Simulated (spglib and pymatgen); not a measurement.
Simulated powder pattern, Cu Kα1, λ = 1.54056 Å (kinematic, ideal powder, no thermal factors, no anomalous dispersion; the 14 strongest lines at most, above 1 %, up to 2θ = 90°):

```csv
2θ (°),I/Imax (%)
13.17,100
20.66,20
22.36,27
24.73,30
27.55,27
27.79,35
27.98,28
29.63,24
30.01,47
32.06,25
37.73,18
42.83,23
43.30,20
44.45,16
```

Task: Which structure gives this pattern?
A. In3Te3Br, Pnma (No. 62), a = 11.6196 Å, b = 4.3639 Å, c = 20.1322 Å, α = β = γ = 90.00°
B. TeWCl9, P-1 (No. 2), a = 6.4975 Å, b = 9.3438 Å, c = 11.3886 Å, α = 73.27°, β = 74.01°, γ = 88.48°
C. InTeCl, P2₁/c (No. 14), a = 7.6216 Å, b = 14.2931 Å, c = 7.2035 Å, α = γ = 90.00°, β = 93.09°
D. Hf(Te4Cl3)2, P-1 (No. 2), a = 7.3233 Å, b = 9.0044 Å, c = 16.9978 Å, α = 103.95°, β = 100.11°, γ = 93.66°

Result: C, InTeCl, P2₁/c (No. 14), a = 7.6216 Å, b = 14.2931 Å, c = 7.2035 Å, α = γ = 90.00°, β = 93.09°

Other candidates: TeWCl9, DFT-relaxed, Materials Project mp-669325; In3Te3Br, DFT-relaxed, Materials Project mp-1212594; Hf(Te4Cl3)2, DFT-relaxed, Materials Project mp-29708.

Coordinates from mp-504630 of the Materials Project (computed, not measured). Worked out with spglib and pymatgen to 0.01 Å.
